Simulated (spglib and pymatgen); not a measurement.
Simulated powder pattern, Fe Kα, λ = 1.93735 Å (kinematic, ideal powder, no thermal factors, no anomalous dispersion; the 14 strongest lines at most, above 1 %, up to 2θ = 90°):

| 2θ (°) | I/Imax (%) |
|---|---|
| 26.05 | 8.6 |
| 37.17 | 100 |
| 53.58 | 26 |
| 60.52 | 3.8 |
| 67.02 | 40 |
| 79.21 | 17 |
| 85.08 | 2.0 |

Q: To which candidate does the pattern belong?
(A) Ba2TaBiO6, C2/m (No. 12), a = 10.5738 Å, b = 6.1067 Å, c = 6.1669 Å, α = γ = 90.00°, β = 125.28°
(B) Ba2LaIrO6, Fm-3m (No. 225), a = b = c = 8.6546 Å, α = β = γ = 90.00°
(C) Ba2TaBiO6, R-3, hexagonal axes (No. 148), a = b = 6.1513 Å, c = 14.8687 Å, α = β = 90.00°, γ = 120.00°
(D) Ba2BiIrO6, Fm-3m (No. 225), a = b = c = 8.5960 Å, α = β = γ = 90.00°

A: D, Ba2BiIrO6, Fm-3m (No. 225), a = b = c = 8.5960 Å, α = β = γ = 90.00°

Other candidates: Ba2LaIrO6, DFT-relaxed, Materials Project mp-1080123; Ba2TaBiO6, DFT-relaxed, Materials Project mp-545544; Ba2TaBiO6, DFT-relaxed, Materials Project mp-23092.

Structure: Materials Project mp-1095109, relaxed with DFT. (spglib and pymatgen; tolerance 0.01 Å.)
